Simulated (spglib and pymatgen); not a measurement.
The cell below is in an arbitrary setting: basis, origin, orientation and order of atoms are not standard.

```
Rb2NaNdF6
1.0
    0.00000    -4.59983    -4.59983
    9.19967     9.19967     9.19967
   -4.59983     0.00000     4.59983
F Na Nd Rb
6 1 1 2
Direct
  0.87764   0.04504   0.58419
  0.86880   0.54062   0.07977
  0.38206   0.04504   0.08861
  0.87764   0.04504   0.08861
  0.36438   0.54062   0.07977
  0.86880   0.54062   0.58419
  0.37322   0.79283   0.58419
  0.37322   0.29283   0.58419
  0.37322   0.54283   0.58419
  0.37322   0.04283   0.58419
```

Task: Reduce this cell to its standard setting and name the space group.

Result: Cubic, point group m-3m, Pearson symbol cF40; the primitive cell holds 10 atoms. Sites, in one of the equivalent choices of origin:

Space group Fm-3m (No. 225); a = b = c = 9.200 Å, α = β = γ = 90.00°

| atom | site | symmetry | x | y | z |
|---|---|---|---|---|---|
| Rb | 8c | -43m | 0.2500 | 0.2500 | 0.2500 |
| Na | 4b | m-3m | 0.5000 | 0.5000 | 0.5000 |
| Nd | 4a | m-3m | 0.0000 | 0.0000 | 0.0000 |
| F | 24e | 4m.m | 0.0000 | 0.0000 | 0.2478 |

Coordinates from mp-1110646 of the Materials Project (computed, not measured). (spglib and pymatgen; tolerance 0.01 Å.)
